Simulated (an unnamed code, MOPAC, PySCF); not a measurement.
Series SiXY, Y = methyl, computed as singlets and as triplets. Gas-phase values, no solvent. One relaxed conformer stands for each flexible species; it need not be the lowest. Strings in code marks are SMILES.

Quantity: adiabatic spin-state energy, in kJ/mol. Semi-empirical values (MOPAC) are differences of heats of formation.

Level 1: B3LYP-D3(BJ)/def2-TZVP (PySCF)
Level 2: PBE/cc-pVTZ // B3LYP-D3(BJ)/def2-TZVP (unnamed code)
Level 3: B3LYP/6-311+G** // B3LYP-D3(BJ)/def2-TZVP (PySCF)
Level 4: PM7 // B3LYP-D3(BJ)/def2-TZVP (MOPAC)

```csv
species,level 2,level 3,level 4
`C=C[Si]C`: multiplicity 3 minus multiplicity 1,85.7,104.2,-76.5
`C[Si]C=O`: multiplicity 3 minus multiplicity 1,53.7,62.4,-82.5
`C[Si]C#N`: multiplicity 3 minus multiplicity 1,94.9,111.0,-79.9
`C[Si]C`: multiplicity 3 minus multiplicity 1,93.2,108.3,-59.0
`C[Si]Cl`: multiplicity 3 minus multiplicity 1,141.7,155.1,-38.06
`C[Si]F`: multiplicity 3 minus multiplicity 1,163.6,178.7,-11.33
`[C-]#[N+][Si]C`: multiplicity 3 minus multiplicity 1,125.1,142.2,-48.8
`C[Si][SiH3]`: multiplicity 3 minus multiplicity 1,49.5,62.3,-99.2
```

Problem. What does level 1 give for each?

Solution. 
- `C=C[Si]C`: multiplicity 3 minus multiplicity 1: 102.8
- `C[Si]C=O`: multiplicity 3 minus multiplicity 1: 67.4
- `C[Si]C#N`: multiplicity 3 minus multiplicity 1: 112.4
- `C[Si]C`: multiplicity 3 minus multiplicity 1: 109.8
- `C[Si]Cl`: multiplicity 3 minus multiplicity 1: 156.1
- `C[Si]F`: multiplicity 3 minus multiplicity 1: 178.0
- `[C-]#[N+][Si]C`: multiplicity 3 minus multiplicity 1: 143.0
- `C[Si][SiH3]`: multiplicity 3 minus multiplicity 1: 62.5
